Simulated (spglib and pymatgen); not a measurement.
## Tm(AlCu)6: a form to analyse

```cif
data_Al12Cu12Tm2
_chemical_formula_sum 'Tm2 Al12 Cu12'
_space_group_name_H-M_alt 'Immm'
_space_group_IT_number 71
_space_group_name_Hall '-I 2 2'
_cell_length_a 4.97734
_cell_length_b 8.50636
_cell_length_c 8.64930
_cell_angle_alpha 90.000
_cell_angle_beta 90.000
_cell_angle_gamma 90.000
loop_
_space_group_symop_operation_xyz
  'x, y, z'
  '-x, -y, -z'
  '-x, -y, z'
  'x, y, -z'
  'x, -y, -z'
  '-x, y, z'
  '-x, y, -z'
  'x, -y, z'
  'x+1/2, y+1/2, z+1/2'
  '-x+1/2, -y+1/2, -z+1/2'
  '-x+1/2, -y+1/2, z+1/2'
  'x+1/2, y+1/2, -z+1/2'
  'x+1/2, -y+1/2, -z+1/2'
  '-x+1/2, y+1/2, z+1/2'
  '-x+1/2, y+1/2, -z+1/2'
  'x+1/2, -y+1/2, z+1/2'
loop_
_atom_site_label
_atom_site_type_symbol
_atom_site_symmetry_multiplicity
_atom_site_Wyckoff_symbol
_atom_site_fract_x
_atom_site_fract_y
_atom_site_fract_z
_atom_site_occupancy
Tm1 Tm 2 a 0.00000 0.00000 0.00000 1
Al1 Al 4 i 0.00000 0.00000 0.34839 1
Al2 Al 4 g 0.00000 0.34613 0.00000 1
Al3 Al 4 j 0.50000 0.00000 0.20039 1
Cu1 Cu 8 k 0.25000 0.25000 0.25000 1
Cu2 Cu 4 h 0.50000 0.22928 0.00000 1
```

Question: List the strongest reflections for Ag Kα radiation (λ = 0.560885 Å).

Answer: Simulated powder pattern, Ag Kα, λ = 0.560885 Å (kinematic, ideal powder, no thermal factors, no anomalous dispersion; the 30 strongest lines at most, above 1 %, up to 2θ = 30°):

```json
[
 {"2θ (°)": "5.30", "I/Imax (%)": "66", "hkl": "(011)"},
 {"2θ (°)": "7.49", "I/Imax (%)": "23", "hkl": "(110)"},
 {"2θ (°)": "7.56", "I/Imax (%)": "19", "hkl": "(020)"},
 {"2θ (°)": "10.56", "I/Imax (%)": "32", "hkl": "(112)"},
 {"2θ (°)": "10.61", "I/Imax (%)": "39", "hkl": "(022)"},
 {"2θ (°)": "10.63", "I/Imax (%)": "80", "hkl": "(121)"},
 {"2θ (°)": "11.79", "I/Imax (%)": "15", "hkl": "(013)"},
 {"2θ (°)": "11.95", "I/Imax (%)": "13", "hkl": "(031)"},
 {"2θ (°)": "12.91", "I/Imax (%)": "15", "hkl": "(103)"},
 {"2θ (°)": "13.07", "I/Imax (%)": "33", "hkl": "(130)"},
 {"2θ (°)": "13.99", "I/Imax (%)": "15", "hkl": "(211)"},
 {"2θ (°)": "14.90", "I/Imax (%)": "57", "hkl": "(004)"},
 {"2θ (°)": "14.94", "I/Imax (%)": "100", "hkl": "(202)"},
 {"2θ (°)": "14.98", "I/Imax (%)": "86", "hkl": "(123)"},
 {"2θ (°)": "15.00", "I/Imax (%)": "48", "hkl": "(220)"},
 {"2θ (°)": "15.06", "I/Imax (%)": "54", "hkl": "(132)"},
 {"2θ (°)": "15.16", "I/Imax (%)": "58", "hkl": "(040)"},
 {"2θ (°)": "16.73", "I/Imax (%)": "17", "hkl": "(024)"},
 {"2θ (°)": "16.76", "I/Imax (%)": "42", "hkl": "(222)"},
 {"2θ (°)": "19.87", "I/Imax (%)": "13", "hkl": "(134)"},
 {"2θ (°)": "21.21", "I/Imax (%)": "21", "hkl": "(224)+(312)"},
 {"2θ (°)": "21.32", "I/Imax (%)": "26", "hkl": "(044)"},
 {"2θ (°)": "21.34", "I/Imax (%)": "45", "hkl": "(242)"},
 {"2θ (°)": "23.76", "I/Imax (%)": "22", "hkl": "(323)"},
 {"2θ (°)": "23.81", "I/Imax (%)": "14", "hkl": "(332)"},
 {"2θ (°)": "24.03", "I/Imax (%)": "19", "hkl": "(161)+(062)"},
 {"2θ (°)": "25.98", "I/Imax (%)": "27", "hkl": "(206)"},
 {"2θ (°)": "26.05", "I/Imax (%)": "26", "hkl": "(400)+(136)"},
 {"2θ (°)": "26.30", "I/Imax (%)": "19", "hkl": "(163)"},
 {"2θ (°)": "26.32", "I/Imax (%)": "14", "hkl": "(260)"}
]
```

Structure: Materials Project mp-1216745, relaxed with DFT. Worked out with spglib and pymatgen to 0.01 Å.
